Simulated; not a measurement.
Related cells compared by their band gap.

Cell A: a layer of MoS2 (R3m), 13 atoms, hexagonal cell of 6.31 Å (34.4 Å²), symmetry P3m1, 4.5 Å thick under 16 Å of vacuum, in-plane vectors held at the crystal's; planes from bottom to top: S4 | Mo4 | S4 | O, its two faces unlike (dipole correction applied); added, foreign or displaced atoms, above the top plane: O bound to 1 S at 1.48 Å; the host is a cell from a database of computed structures that this text hasn't matched to a measured one; spin state with PBE: run without spin, k-point mesh 6×6×1.
```
CELL_PARAMETERS angstrom
      6.30638     0.00000     0.00000
      3.15319     5.46149     0.00000
      0.00000     0.00000    20.29885
ATOMIC_POSITIONS crystal
  Mo 0.99754 0.99754 0.46526
  S  0.16667 0.16667 0.53867
  S  0.16667 0.16667 0.38941
  Mo 0.99754 0.50492 0.46526
  S  0.16647 0.66676 0.54338
  S  0.16917 0.66541 0.38784
  Mo 0.50492 0.99754 0.46526
  S  0.66676 0.16647 0.54338
  S  0.66541 0.16917 0.38784
  Mo 0.50000 0.50000 0.46594
  S  0.66676 0.66676 0.54338
  S  0.66541 0.66541 0.38784
  O  0.16667 0.16667 0.61172
```

Cell B: a layer of MoS2 (R3m), 12 atoms, hexagonal cell of 6.31 Å (34.4 Å²), symmetry P3m1, 3.2 Å thick under 16 Å of vacuum, in-plane vectors held at the crystal's; planes from bottom to top: S4 | Mo4 | O | S3, its two faces unlike (dipole correction applied); added, foreign or displaced atoms, within the planes: O bound to 3 Mo at 2.08 Å; the host is a cell from a database of computed structures that this text hasn't matched to a measured one; spin state with PBE: run without spin, k-point mesh 6×6×1.
```xyz
12
Lattice="6.3064 0.0000 0.0000 3.1532 5.4615 0.0000 0.0000 0.0000 18.9094" Properties=species:S:1:pos:R:3 pbc="T T T"
Mo     0.0487     0.0281     9.4636
O      1.5766     0.9102    10.5594
S      1.5766     0.9102     7.8163
Mo     1.5766     2.6745     9.4636
S      3.1501     3.6428    11.0404
S      3.1336     3.6523     7.9227
Mo     3.1045     0.0281     9.4636
S      4.7298     0.9067    11.0404
S      4.7298     0.8876     7.9227
Mo     4.7298     2.7307     9.4745
S      6.3095     3.6428    11.0404
S      6.3260     3.6523     7.9227
```

Computed with an electronic-structure code (plane waves, PAW), its PAW set soft_1, cutoff 420 eV, 500 eV for r2SCAN. The structures are at rest with PBE+D3(BJ), within the held lattices; other levels are single points on them. HSE06 runs on coarser k-point meshes, which give the PBE gaps of the finer ones within 0.03 eV. Neutral cells; Fermi-Dirac smearing of at most 0.05 eV in the solids, energies taken to zero width. The lattices are those relaxed with PBE+D3(BJ), so at other levels the solids can be strained, which adds to the spread. No structure search was made; lower ones may exist. No Hubbard U is applied. Values are for these cell sizes. Spin-orbit coupling is left out. A dispersion term ran beside these levels; it doesn't touch the electrons. Gaps are highest filled to lowest empty Kohn-Sham level on the run's k-point mesh, states of defects and surfaces included; edges off the mesh make the true gap smaller, and under 0.08 eV counts as none.

Q: Give the band gap (eV) at the level HSE06, cell by cell.

A: 
```csv
cell,HSE06
A,2.10
B,1.76
```

With HSE06 the value of A exceeds that of B by 0.34 eV.

Q: How do the other levels compare?

A: 
```json
[
 {"system": "A", "PBE": "1.61", "r2SCAN": "1.74"},
 {"system": "B", "PBE": "1.25", "r2SCAN": "1.33"}
]
```

With PBE the value of A exceeds that of B by 0.36 eV. With r2SCAN the value of A exceeds that of B by 0.41 eV.

The program is a code for electronic structure.
